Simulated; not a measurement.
Band structure of a (001) slab of HfSb (parent structure as set up here; 8 atoms in the cell).

```xyz
8
Lattice="5.6283 0.0000 0.0000 0.0000 5.6283 0.0000 0.0000 0.0000 18.0916" Properties=species:S:1:pos:R:3 pbc="T T T"
Hf     0.7731     0.7790     6.9929
Hf     3.5701     2.0207    11.0980
Hf     4.8626     3.5681     8.2773
Hf     2.0521     4.8566     9.8376
Sb     4.7336     4.7436    10.9956
Sb     1.9039     3.7104     7.0866
Sb     0.9029     1.9659     9.9385
Sb     3.7150     0.8691     8.1398
```

Level of theory: PBE with spin-orbit coupling (plane waves, PAW).

Settings: basis.ecutwfc = 30.9 Ry; kpoints.mp_grid.grid = 3 3 1; hamiltonian.xc = pbe; hamiltonian.pseudopotentials = {kind: paw} (the program's default PAW files); magnetization.noncollinear = true; magnetization.spin_orbit = true; scf.occupations.method = cold; scf.occupations.width = 0.02 Ry; kpoints.band_path.path = [[0.5, 0.5, 0.0], [0.0, 0.0, 0.0], [0.0, 0.5, 0.0], [0.5, 0.5, 0.0]]; kpoints.band_path.npoints = 10.

The starting cell was generated: these elements placed on a structure prototype, without a prior relaxation; it need not be a known phase or ordering of this composition. The slab is cut from that crystal, and its faces are unrelaxed. Its atoms were displaced at random.

Levels in eV from the Fermi level, bands 161 to 168:
| point | 161 | 162 | 163 | 164 | 165 | 166 | 167 | 168 |
|---|---|---|---|---|---|---|---|---|
| M | -0.23 | -0.23 | -0.21 | -0.21 | 0.26 | 0.26 | 0.31 | 0.31 |
| Γ | -0.64 | -0.64 | -0.45 | -0.45 | -0.12 | -0.12 | 0.35 | 0.35 |
| X | -0.33 | -0.33 | 0.18 | 0.18 | 0.28 | 0.28 | 0.56 | 0.56 |

Bands cross the Fermi level along this path, so the cell is metallic at this level.

The net moment of the cell came out as 0.00 μB.

Keys are those of the program.
